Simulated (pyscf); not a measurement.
Cl–GeH(Cl)–Cl + ammonia (NH₃) → H₂N–Ge(Cl)(Cl)–Cl + hydrogen (H₂) (four-centre exchange; singlet surface; Ge–H, H–N broken, Ge–N, H–H formed). PySCF, gas phase, ωB97X-D3(BJ)/def2-SVP geometries. Rate constants from transition-state theory, ωB97M-D3(BJ)/def2-TZVP energies (ideal gas, 1 atm, RRHO with modes under 100 cm⁻¹ raised to 100, one conformer, R ln 2 for rigid chiral ones; no tunnelling), k in cm³ molecule⁻¹ s⁻¹.

| T (K) | 1000/T | log10 k |
|---|---|---|
| 298 | 3.354 | -45.45 |
| 600 | 1.667 | -28.97 |
| 900 | 1.111 | ? |
| 1200 | 0.833 | -20.34 |

Problem. Fit an Arrhenius line to the three values, give the activation energy, and predict k at 900 K.

Solution. Least squares gives log10 k = -12.20 − 9.93 × 1000/T, so Ea = 9.93 × ln 10 × 1.987 = 45.4 kcal/mol, against an electronic barrier of 45.4. At 900 K the line gives -23.23; the computed value is -23.32 (ΔG‡ = 72.8 kcal/mol), a factor 1.2 under the line, since the plot is curved. On the reactant side the descent ends in a complex (not fully relaxed), 6.1 kcal/mol under the separated species and 50.4 kcal/mol under the saddle at ωB97X-D3(BJ)/def2-TZVP. At the saddle there is also a short Ge–H contact that neither side keeps. One saddle was located; it need not be the lowest between these sides. Elements up to Kr have no core potential and no relativistic terms here.
